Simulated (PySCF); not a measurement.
A structure optimised at B3LYP-D3(BJ)/def2-SVP, used in a PySCF frequency run:

```xyz
5

Si     0.0000     0.0000     1.1832
I      2.0389     0.0000    -0.1943
I     -2.0389     0.0000    -0.1943
H      0.0000     1.2281     2.0149
H      0.0000    -1.2281     2.0149
```
Charge 0, spin multiplicity 1.

**Question.** Write its SMILES, formula and point group.

**Answer.** I[SiH2]I, H2I2Si, C2v

**Question.** What are its rotational constants (standard atomic weights)?

**Answer.** 8.4774, 0.47762, 0.45462 GHz
